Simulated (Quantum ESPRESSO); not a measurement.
# Quadrupole interaction in Cs2YInBr6

```yaml
crystal:
  lattice:
    - [0.00000, 5.99214, 5.99214]
    - [5.99214, 0.00000, 5.99214]
    - [5.99214, 5.99214, 0.00000]
  atoms:
    - { symbol: Cs, position: [0.75000, 0.75000, 0.75000] }
    - { symbol: Cs, position: [0.25000, 0.25000, 0.25000] }
    - { symbol: Y, position: [0.00000, 0.00000, 0.00000] }
    - { symbol: In, position: [0.50000, 0.50000, 0.50000] }
    - { symbol: Br, position: [0.76605, 0.23395, 0.23395] }
    - { symbol: Br, position: [0.23395, 0.76605, 0.76605] }
    - { symbol: Br, position: [0.23395, 0.76605, 0.23395] }
    - { symbol: Br, position: [0.76605, 0.23395, 0.76605] }
    - { symbol: Br, position: [0.23395, 0.23395, 0.76605] }
    - { symbol: Br, position: [0.76605, 0.76605, 0.23395] }
```
The geometry is a computed Materials Project entry, not a measured one. It is Cs2YInBr6 in Fm-3m; whether this form has been observed was not checked. Stability against distortions was not tested. The run has no spin polarisation.

Principal values are ordered |Vxx| ≤ |Vyy| ≤ |Vzz|, η = (Vxx − Vyy)/Vzz, and C_Q = eQVzz/h is given by its size. Cores are frozen. Against all-electron runs on small test molecules, this scheme's |Vzz| missed by −5 % on Br.

Quadrupole moments taken as inputs (sizes, barn, from the tables of PySCF and pymatgen): ¹³³Cs 0.00343, ¹¹⁵In 0.77, ⁷⁹Br 0.313.

Q: What do the calculations give at each independent site (field gradients by PBE PAW (JTH datasets; density from pw.x of a modified build of Quantum ESPRESSO, gradients reconstructed from it by a script), 20 Ha, k-mesh 4×4×4 through Γ)?

A: 
```
site                          site symmetry  Vzz (10²¹ V/m²)   η_Q  ∣C_Q∣ (MHz)
----------------------------  -------------  ---------------  ----  -----------
Cs (atoms 1, 2)                        -43m                0     –    0 (¹³³Cs)
Y (atom 3)                             m-3m                0     –            –
In (atom 4)                            m-3m                0     –    0 (¹¹⁵In)
Br (atoms 5, 6, 7, 8, 9, 10)            4mm            11.27  0.00  85.3 (⁷⁹Br)
```
